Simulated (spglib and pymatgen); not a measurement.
A powder of SmTe is cubic.

Simulated powder pattern, Cu Kα, λ = 1.54184 Å (kinematic, ideal powder, no thermal factors, no anomalous dispersion; the 18 strongest lines at most, above 1 %, up to 2θ = 90°):

| 2θ (°) | I/Imax (%) |
|---|---|
| 24.54 | 1.6 |
| 28.41 | 100 |
| 40.62 | 77 |
| 50.31 | 27 |
| 58.79 | 13 |
| 66.56 | 35 |
| 73.90 | 26 |
| 87.92 | 8.5 |

Q: Assign Miller indices and find the cell.

A: With 1/d² = (h² + k² + l²)/a², the values of sin²θ stand in the ratios 3 : 4 : 8 : 12 : 16 : 20 : 24 : 32. Centring F, a = 6.283 Å, b = 6.283 Å, c = 6.283 Å, α = 90.00°, β = 90.00°, γ = 90.00°. Lines: 24.54° (111), 28.41° (200), 40.62° (220), 50.31° (222), 58.79° (400), 66.56° (420), 73.90° (422), 87.92° (440). The structure behind the pattern has space group Fm-3m (No. 225); the lines alone need not fix it.

The structure is the DFT-relaxed one (GGA, GGA+U or r2SCAN) of Materials Project entry mp-342. Analysis: spglib and pymatgen, 0.01 Å.
